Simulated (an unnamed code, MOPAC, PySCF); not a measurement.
Isomers of H6N2Si2. Isolated molecules, 0 K electronic values unless said otherwise. One relaxed conformer stands for each flexible species; it need not be the lowest. Strings in code marks are SMILES.

Quantity: vertical ionisation energy (energy after one electron is removed minus that of the parent at the parent's geometry), in eV.

Level 1: frozen-core CCSD(T)/cc-pVTZ // PBE-D3(BJ)/def2-TZVP (unnamed code)
Level 2: minus the HOMO energy of AM1 // PBE-D3(BJ)/def2-TZVP (MOPAC)
Level 3: minus the HOMO energy of PM7 // PBE-D3(BJ)/def2-TZVP (MOPAC)
Level 4: HF/6-31G* // PBE-D3(BJ)/def2-TZVP (PySCF)

```
species                                         level 1  level 2  level 3  level 4
----------------------------------------------  -------  -------  -------  -------
`N/[SiH]=N/[SiH3]`                                 9.09     9.11     9.56     7.80
`[H]/N=[SiH]/N[SiH3]` (N–Si–N–Si torsion 180°)     9.02     9.29     9.64     7.38
`[H]/N=[Si](/N)[SiH3]`                             8.69     9.39     9.56     7.21
```
